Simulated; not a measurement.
**Refining one setting for Ti4O7 (P1, 22 atoms in the cell)**

```yaml
crystal:
  lattice:
    - [5.62350, 0.00000, 0.00000]
    - [1.81157, 6.64754, 0.00000]
    - [2.42371, 2.64518, 6.24064]
  atoms:
    - { symbol: Ti, position: [0.76016, 0.13558, 0.08882] }
    - { symbol: Ti, position: [0.24298, 0.87090, 0.90258] }
    - { symbol: Ti, position: [0.79484, 0.13654, 0.60403] }
    - { symbol: Ti, position: [0.21188, 0.86551, 0.39941] }
    - { symbol: Ti, position: [0.33745, 0.39140, 0.23849] }
    - { symbol: Ti, position: [0.68731, 0.61184, 0.74685] }
    - { symbol: Ti, position: [0.30315, 0.40902, 0.74244] }
    - { symbol: Ti, position: [0.69963, 0.59194, 0.26572] }
    - { symbol: O, position: [0.88890, 0.02916, 0.84141] }
    - { symbol: O, position: [0.10974, 0.96120, 0.15509] }
    - { symbol: O, position: [0.41191, 0.12286, 0.74811] }
    - { symbol: O, position: [0.55983, 0.87562, 0.26875] }
    - { symbol: O, position: [0.14135, 0.15456, 0.41755] }
    - { symbol: O, position: [0.85129, 0.85020, 0.57842] }
    - { symbol: O, position: [0.69463, 0.27714, 0.30294] }
    - { symbol: O, position: [0.30767, 0.72165, 0.69572] }
    - { symbol: O, position: [0.46422, 0.33199, 0.97220] }
    - { symbol: O, position: [0.52471, 0.66847, 0.03313] }
    - { symbol: O, position: [0.95682, 0.39332, 0.87537] }
    - { symbol: O, position: [0.03897, 0.60704, 0.12416] }
    - { symbol: O, position: [0.71093, 0.44651, 0.55441] }
    - { symbol: O, position: [0.30165, 0.54756, 0.44439] }
```

Level of theory: PBEsol, default PAW files made with PBE (plane waves).

The starting cell comes from a database of published, mostly measured structures (it also holds non-ambient and calculated ones), without a prior relaxation at this level. Its atoms were displaced at random from the sites of space group no. 2. Spin polarisation is off, so a magnetic state, if there is one, cannot be reached. In the base run, forces exceed 1 eV/Å. The program's pressure includes its estimate of the finite-basis (Pulay) stress. Without a gap this mesh is coarse (it stands for a supercell whose shortest vector is 14 Å).

Held fixed: kpoints.mp_grid.grid = 3 2 2; hamiltonian.xc = pbesol; hamiltonian.pseudopotentials = {kind: paw} (the program's default PAW files); scf.occupations.method = cold; scf.occupations.width = 0.02 Ry.

ΔF is the free energy per atom less that of the last row (61.7 Ry).

The first pressure column holds the program's estimate of the finite-basis (Pulay) stress, which hides part of the cutoff error; the other is without it.

```
basis.ecutwfc  ΔF (meV/atom)  pressure (GPa)  largest force (eV/Å)  pressure at a fixed set of plane waves (GPa)  plane waves  iterations
-------------  -------------  --------------  --------------------  --------------------------------------------  -----------  ----------
12.5 Ry              12701.7           42.27                 5.138                                       -524.50         1161          11
15.4 Ry               4484.4           -6.25                 4.353                                       -254.17         1611          11
18.4 Ry               1515.8           -8.51                 2.584                                       -112.74         2105          11
21.7 Ry                415.8           -3.30                 1.975                                        -41.27         2679          11
24.6 Ry                115.1           -2.19                 2.032                                        -15.53         3257          10
27.9 Ry                 22.7           -2.16                 2.093                                         -5.44         3907          10
30.9 Ry                  4.8           -2.17                 2.102                                         -2.92         4579          10
35.6 Ry                 1.08           -2.16                 2.100                                         -2.20         5639          10
40.1 Ry                 0.77           -2.17                 2.099                                         -2.19         6763          10
46.3 Ry                 0.38           -2.17                 2.098                                         -2.19         8399          10
54 Ry                   0.21           -2.18                 2.097                                         -2.18        10551          10
61.7 Ry                 0.00           -2.18                 2.097                                         -2.20        12877          10
```

Largest force within 0.01 eV/Å of the last row: from basis.ecutwfc = 27.9 Ry on; the one before it is off by 0.065 eV/Å. The value it settles on is 2.097 eV/Å at this level of theory and with the other settings as held.

Energy within 2 meV/atom of the last row: from basis.ecutwfc = 35.6 Ry on; the one before it is off by 4.8 meV/atom.

Keys are those of the program.
